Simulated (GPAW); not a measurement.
# Work function of 2H-ZrBr2 monolayer at several levels, part 2 of 2

How far do functional and basis move the work function of 2H-ZrBr2 monolayer? Where a layer proves gapped, the work function hangs on where the smearing puts the Fermi level, and the band edges take its place.

GPAW 26.7.0; GPAW, PAW setups; layer in a repeated cell with vacuum, relaxation of atoms and in-plane cell (the session's first sound run).

So far, upper work function (eV): step 3 (plane waves, PBE) 3.30; step 4 (OptPBE vdW: xc = "optPBE-vdW", GPAW, PAW setups, GPAW) 3.57; step 5 (self-consistent run: xc = "vdW-DF2", GPAW, PAW setups, GPAW) 3.74; step 6 (self-consistent run: xc = "LDA") 3.55.

### Step 7. Self-consistent run: xc = "revPBE"

The same geometry under revPBE, to see how far the functional moves the levels against the vacuum.

File run.py:

```python
import json
import numpy as np
from ase import Atoms
from gpaw import GPAW, PW

slab = Atoms(
    ['Br', 'Zr', 'Br'],
    positions=[
        [-0.00000, 2.05412, 8.00000],
        [-0.00000, 0.00000, 9.82764],
        [-0.00000, 2.05412, 11.65527]],
    cell=[[3.55785, 0.0, 0.0], [-1.77892, 3.08118, 0.0], [0.0, 0.0, 19.6553]],
    pbc=[True, True, False])

slab.calc = GPAW(mode=PW(400), xc='revPBE', kpts={'size': (9, 9, 1), 'gamma': True},
                 occupations={'name': 'fermi-dirac', 'width': 0.05}, nbands='160%',
                 convergence={'density': 1e-05}, maxiter=200,
                 poissonsolver={'dipolelayer': 'xy'},
                 symmetry={'tolerance': 1e-3}, txt='slab.txt')
result = {}
energy = slab.get_potential_energy()
fermi = slab.calc.get_fermi_level()
v = slab.calc.get_electrostatic_potential().mean((0, 1)) - fermi
n = slab.calc.get_pseudo_density().mean((0, 1))
L = slab.cell[2, 2]
z = np.arange(len(v)) * L / len(v)
low, high = slab.positions[:, 2].min(), slab.positions[:, 2].max()
below, above = np.interp([low - 5.8, high + 5.8], z, v)
slopes = [np.interp(x, z, np.gradient(v, z)) for x in (low - 5.8, high + 5.8)]
eps = np.array([[slab.calc.get_eigenvalues(k, s) for k in range(len(slab.calc.get_ibz_k_points()))]
                for s in range(slab.calc.get_number_of_spins())]) - fermi
top, bottom = eps[eps < 0].max(), eps[eps > 0].min()
dipole = slab.get_dipole_moment()[2]
print(f'energy {energy:.4f} eV, Fermi level {fermi:.4f} eV, dipole {dipole:.5f} e A')
print(f'potential 5.8 A off the faces, from the Fermi level: lower {below:.4f} eV, upper {above:.4f} eV')
print(f'slope of the potential there: lower {slopes[0]:.5f}, upper {slopes[1]:.5f} eV/A')
print(f'nearest levels on the mesh: {top:.4f} and {bottom:.4f} eV')
print('magnetic moment', round(slab.get_magnetic_moment(), 3))
result.update(energy=energy, fermi=fermi, dipole=dipole, below=below, above=above, slopes=slopes, edges=[top, bottom],
              z=z.tolist(), v=v.tolist(), n=n.tolist(), positions=slab.positions.tolist(),
              forces=slab.get_forces(apply_constraint=False).tolist(), moments=slab.get_magnetic_moments().tolist())
json.dump(result, open('result.json', 'w'))
```

Run with:

```
$ OMP_NUM_THREADS=1 OPENBLAS_NUM_THREADS=1 python run.py
```

Run time: 21 s. Hardware: 1 thread of Arm Neoverse V1, shared host; peak memory 0.19 GiB.

Numbers from this step:

| Quantity | Value |
| --- | --- |
| levels nearest the Fermi level on the mesh | -0.4028, 0.4657 eV from the Fermi level |
| upper work function | 3.196 eV |
| lower work function | 3.191 eV |
| upper ionisation energy | 3.599 eV |

The electrostatic potential energy of an electron (without an applied field's), less the Fermi level, planar mean by z:

z (Å), electrostatic potential energy of an electron (without an applied field's), less the Fermi level, planar mean (eV) and a bar from the least value:
```
      0.0        3.2 ##############################
      0.5        3.2 ##############################
      1.0        3.2 ##############################
      1.5        3.2 ##############################
      2.0        3.2 ##############################
      2.5        3.2 ##############################
      3.0        3.2 ##############################
      3.5        3.2 ##############################
      4.0        3.2 ##############################
      4.5        3.2 ##############################
      5.0        3.2 ##############################
      5.5        3.2 ##############################
      6.0        3.1 ##############################
      6.5        2.8 #############################
      7.0        1.1 ###########################
      7.5       -6.1 #################
      8.0      -16.2 ##
      8.5       -7.8 ##############
      9.0       -5.3 ##################
      9.5      -14.5 ####
     10.0      -17.5 
     10.5       -7.2 ###############
     11.0       -5.6 #################
     11.5      -15.0 ####
     12.0      -10.1 ###########
     12.5       -0.2 #########################
     13.0        2.5 #############################
     13.5        3.1 ##############################
     14.0        3.2 ##############################
     14.5        3.2 ##############################
     15.0        3.2 ##############################
     15.5        3.2 ##############################
     16.0        3.2 ##############################
     16.5        3.2 ##############################
     17.0        3.2 ##############################
     17.5        3.2 ##############################
     18.0        3.2 ##############################
     18.5        3.2 ##############################
     19.0        3.2 ##############################
     19.5        3.2 ##############################
```

The highest filled level lies 0.403 eV under the Fermi level, so the ionisation energy from the upper face is 3.196 + 0.403 = 3.599 eV, against 3.694 eV in the base run.

### Step 8. Self-consistent run: xc = "RPBE"

The same geometry under RPBE, to see how far the functional moves the levels against the vacuum.

run.py, as its differences from that of step 7:

```diff
@@ -14,3 +14,3 @@
 
-slab.calc = GPAW(mode=PW(400), xc='revPBE', kpts={'size': (9, 9, 1), 'gamma': True},
+slab.calc = GPAW(mode=PW(400), xc='RPBE', kpts={'size': (9, 9, 1), 'gamma': True},
                  occupations={'name': 'fermi-dirac', 'width': 0.05}, nbands='160%',
```

Elapsed: 21 s, on 1 thread; peak memory 0.19 GiB.

This step gave:

| Property | Result |
| --- | --- |
| levels nearest the Fermi level on the mesh | -0.4004, 0.4630 eV from the Fermi level |
| upper work function | 3.206 eV |
| lower work function | 3.201 eV |
| upper ionisation energy | 3.607 eV |

The highest filled level lies 0.400 eV under the Fermi level, so the ionisation energy from the upper face is 3.206 + 0.400 = 3.607 eV, against 3.694 eV in the base run.

### Step 9. Real-space grid: mode = "fd"

A real-space grid is a second complete basis, so it checks the plane-wave result.

run.py, as its differences from that of step 8:

```diff
@@ -3,3 +3,3 @@
 from ase import Atoms
-from gpaw import GPAW, PW
+from gpaw import GPAW
 
@@ -14,3 +14,3 @@
 
-slab.calc = GPAW(mode=PW(400), xc='RPBE', kpts={'size': (9, 9, 1), 'gamma': True},
+slab.calc = GPAW(mode='fd', h=0.18, xc='PBE', kpts={'size': (9, 9, 1), 'gamma': True},
                  occupations={'name': 'fermi-dirac', 'width': 0.05}, nbands='160%',
```

Elapsed: 47 s, on 1 thread; peak memory 0.36 GiB.

This step gave:

- dipole along the normal: -3.03e-4 e·Å
- levels nearest the Fermi level on the mesh: -0.3974, 0.4599 eV from the Fermi level
- upper work function: 3.297 eV
- lower work function: 3.292 eV
- upper ionisation energy: 3.694 eV

Electrostatic potential energy of an electron (without an applied field's), less the Fermi level, planar mean against z:

z (Å), electrostatic potential energy of an electron (without an applied field's), less the Fermi level, planar mean (eV) and a bar from the least value:
```
      0.0        3.3 ##############################
      0.5        3.3 ##############################
      1.0        3.3 ##############################
      1.5        3.3 ##############################
      2.0        3.3 ##############################
      2.5        3.3 ##############################
      3.0        3.3 ##############################
      3.5        3.3 ##############################
      4.0        3.3 ##############################
      4.5        3.3 ##############################
      5.0        3.3 ##############################
      5.5        3.3 ##############################
      6.0        3.2 ##############################
      6.5        2.9 #############################
      7.0        1.2 ###########################
      7.5       -6.0 #################
      8.0      -16.2 ##
      8.5       -7.8 ##############
      9.0       -5.2 ##################
      9.5      -14.4 ####
     10.0      -17.5 
     10.5       -7.2 ###############
     11.0       -5.5 #################
     11.5      -15.0 ####
     12.0      -10.1 ###########
     12.5       -0.1 #########################
     13.0        2.6 #############################
     13.5        3.2 ##############################
     14.0        3.3 ##############################
     14.5        3.3 ##############################
     15.0        3.3 ##############################
     15.5        3.3 ##############################
     16.0        3.3 ##############################
     16.5        3.3 ##############################
     17.0        3.3 ##############################
     17.5        3.3 ##############################
     18.0        3.3 ##############################
     18.5        3.3 ##############################
     19.0        3.3 ##############################
     19.5        3.3 ##############################
```

The highest filled level lies 0.397 eV under the Fermi level, so the ionisation energy from the upper face is 3.297 + 0.397 = 3.694 eV, against 3.694 eV in the base run.

### Step 10. Atomic orbitals: mode = "lcao"

Atom-centred orbitals end a few angstrom from the surface, which tests how much the density's tail matters.

run.py, as its differences from that of step 9:

```diff
@@ -14,4 +14,4 @@
 
-slab.calc = GPAW(mode='fd', h=0.18, xc='PBE', kpts={'size': (9, 9, 1), 'gamma': True},
-                 occupations={'name': 'fermi-dirac', 'width': 0.05}, nbands='160%',
+slab.calc = GPAW(mode='lcao', basis='dzp', h=0.18, xc='PBE', kpts={'size': (9, 9, 1), 'gamma': True},
+                 occupations={'name': 'fermi-dirac', 'width': 0.05}, nbands='120%',
                  convergence={'density': 1e-05}, maxiter=200,
```

Elapsed: 42 s, on 1 thread; peak memory 0.25 GiB.

This step gave:

| Item | Value |
| --- | --- |
| levels nearest the Fermi level on the mesh | -0.3998, 0.4613 eV from the Fermi level |
| upper work function | 3.190 eV |
| lower work function | 3.185 eV |
| upper ionisation energy | 3.590 eV |

Table of electrostatic potential energy of an electron (without an applied field's), less the Fermi level, planar mean by z:

z (Å), electrostatic potential energy of an electron (without an applied field's), less the Fermi level, planar mean (eV) and a bar from the least value:
```
        0        3.2 ##############################
        1        3.2 ##############################
        2        3.2 ##############################
        3        3.2 ##############################
        4        3.2 ##############################
        5        3.2 ##############################
        6        3.1 ##############################
        7        1.2 ###########################
        8      -16.2 ##
        9       -5.4 ##################
       10      -17.5 
       11       -5.6 #################
       12      -10.0 ###########
       13        2.6 #############################
       14        3.2 ##############################
       15        3.2 ##############################
       16        3.2 ##############################
       17        3.2 ##############################
       18        3.2 ##############################
       19        3.2 ##############################
```

The highest filled level lies 0.400 eV under the Fermi level, so the ionisation energy from the upper face is 3.190 + 0.400 = 3.590 eV, against 3.694 eV in the base run.

### Step 11. All levels side by side

Times are for 1 thread of Arm Neoverse V1, shared host. The runs compared:

```csv
no.,run,upper ionisation energy (eV),time,memory (GiB)
1,pw,3.694,21 s,0.19
2,optPBE vdW,3.963,30 s,0.35
3,vdW DF2,4.133,33 s,0.35
4,LDA,3.930,20 s,0.18
5,revPBE,3.599,21 s,0.19
6,RPBE,3.607,21 s,0.19
7,fd,3.694,47 s,0.36
8,lcao,3.590,42 s,0.25
```

### Step 12. Side by side

Results and costs are gathered.

This step: comparison of work functions, dipole and cost (GPAW 26.7.0).

Ladder, by row:

```
      step  code  work function, upper (eV)  work function, lower (eV)  dipole (e Å)  wall time (s)  peak memory (GiB)  threads
        pw  GPAW                      3.297                      3.292      -3.30e-4          21.07               0.19        1
optPBE-vdW  GPAW                      3.569                      3.564      -3.30e-4          29.99               0.35        1
   vdW-DF2  GPAW                      3.738                      3.733      -3.30e-4          32.52               0.35        1
       LDA  GPAW                      3.548                      3.543      -3.30e-4          20.39               0.18        1
    revPBE  GPAW                      3.196                      3.191      -3.30e-4          21.17               0.19        1
      RPBE  GPAW                      3.206                      3.201      -3.30e-4          21.05               0.19        1
        fd  GPAW                      3.297                      3.292      -3.03e-4          47.48               0.36        1
      lcao  GPAW                       3.19                      3.185      -3.03e-4          42.16               0.25        1
```

### Step 13. What came out

```yaml
work_function_upper_and_lower_face_fermi_level_placed_in_the_gap_by_the_smearing: 3.297 and 3.292 eV
ionisation_energy_from_the_upper_face_highest_filled_level_on_the_mesh: 3.69 eV
electron_affinity_from_the_upper_face_lowest_empty_kohn_sham_level_on_the_mesh: 2.84 eV
dipole_along_the_normal: -3.3e-4 e Å
```

With plane waves and PBE the ionisation energy from the upper face is 3.69 eV and the Kohn-Sham electron affinity 2.84 eV. The levels nearest the Fermi level on the mesh lie 0.856 eV apart, so the slab is gapped there: the smearing puts the Fermi level inside the gap, and from either face the ionisation energy is the work function plus 0.40 eV. Both are Kohn-Sham levels on the mesh, and semilocal gaps are too small, so the affinity tends to come out too large and the ionisation energy too small. Work functions of a gapped slab move with the place of the Fermi level in the gap; over the runs without a planted fault the highest filled level on the mesh lies 3.59 (lcao) to 4.13 eV (vdW-DF2) under the upper vacuum level. The starting lattice was a guess from atomic radii; the relaxation moved it by -6 %. The small printed dipole stands for a step of 5.5 meV from the lower to the upper face, and the probes find 5.1 meV; values this small are near the numerical noise of both. The layer's cell and atoms come from the relaxation; spin-orbit coupling and temperature are left out.

[Logs are printed without paths, hosts, clocks, repeated set-up lines and the standing remarks that a program may print on its own settings, such as how far it seeks lower states.]

[Hosts, paths, dates, database ids (printed as entryN), source tags and the programs' standing remarks are cut or masked in the printed files.]
